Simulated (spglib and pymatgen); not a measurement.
Space group Cmcm (No. 63); a = 3.239 Å, b = 15.914 Å, c = 4.994 Å, α = β = γ = 90.00°

```
atom  site  symmetry       x       y       z
----  ----  --------  ------  ------  ------
Mg      4c       m2m  0.0000  0.1037  0.7500
Mg      4c       m2m  0.0000  0.2217  0.2500
Cd      4c       m2m  0.0000  0.5590  0.2500
```

### Question
How many optical modes are there at Γ, of which symmetry, and which show in IR and Raman spectra?

### Answer
Point group mmm, 6 atoms in the primitive cell, 18 modes. Γ = 3Ag + 3B1g + 3B3g + 3B1u + 3B2u + 3B3u. Acoustic: B1u + B2u + B3u. IR active: 2B1u + 2B2u + 2B3u. Raman active: 3Ag + 3B1g + 3B3g. Silent: none. (Labels as in phonopy's character tables, standard setting.)

Coordinates from mp-1094936 of the Materials Project (computed, not measured). (spglib and pymatgen; tolerance 0.01 Å.)
